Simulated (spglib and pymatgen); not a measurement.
## Li$_{2}$Nd$_{2}$Ge$_{3}$ in Cmcm

Space group Cmcm (No. 63); a = 4.439 Å, b = 18.696 Å, c = 6.925 Å, α = β = γ = 90.00°

| atom | site | symmetry | x | y | z |
|---|---|---|---|---|---|
| Li | 8f | m.. | 0.0000 | 0.1908 | 0.0615 |
| Nd | 4c | m2m | 0.0000 | 0.5526 | 0.2500 |
| Nd | 4c | m2m | 0.0000 | 0.3420 | 0.2500 |
| Ge | 8f | m.. | 0.0000 | 0.0616 | 0.5679 |
| Ge | 4c | m2m | 0.0000 | 0.7201 | 0.2500 |

The cell is strained by -2 % along [010]; perpendicular directions and fractional coordinates are kept.

### Question
What space group results, and how do the sites split?

### Answer
Orthorhombic, point group mmm (order 8, from 8), Pearson symbol oS28. Sites in one of the equivalent settings:

Space group Cmcm (No. 63); a = 4.4394 Å, b = 18.3218 Å, c = 6.9255 Å, α = 90.00°, β = 90.00°, γ = 90.00°

```tsv
atom	site	symmetry	x	y	z
Li	8f	m..	0.0000	0.1908	0.0615
Nd	4c	m2m	0.0000	0.5526	0.2500
Nd	4c	m2m	0.0000	0.3420	0.2500
Ge	8f	m..	0.0000	0.0616	0.5679
Ge	4c	m2m	0.0000	0.7201	0.2500
```

Coordinates from mp-1104331 of the Materials Project (computed, not measured). Analysis: spglib and pymatgen, 0.01 Å.
